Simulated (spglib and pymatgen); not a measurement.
K₃SiN(OF₂)₃: one structure

Space group P6₃/mmc (No. 194); a = b = 5.722 Å, c = 14.890 Å, α = β = 90.00°, γ = 120.00°

```tsv
atom	site	symmetry	x	y	z
K	4f	3m.	0.6667	0.3333	0.0880
K	2b	-6m2	0.0000	0.0000	0.2500
Si	2a	-3m.	0.0000	0.0000	0.0000
N	2c	-6m2	0.3333	0.6667	0.2500
O	6h	mm2	0.0770	0.5385	0.2500
F	12k	.m.	0.1416	0.2833	0.0666
```

Primitive lattice vectors (Å):
```
 5.7219   0.0000   0.0000
-2.8610   4.9554   0.0000
 0.0000   0.0000  14.8903
```

**Question.** Give the reciprocal lattice vectors (with 2π) and the volume of the Brillouin zone.

**Answer.** rows in 1/Å:
```
1.0981  0.6340  0.0000
0.0000  1.2680  0.0000
0.0000  0.0000  0.4220
```

Zone volume 0.5875 Å⁻³.

**Question.** Reduce the Γ-centred 6×6×2 Monkhorst–Pack mesh by symmetry and time reversal: how many points are left?

**Answer.** 14 of 72.

Coordinates from mp-6872 of the Materials Project (computed, not measured). Worked out with spglib and pymatgen to 0.01 Å.
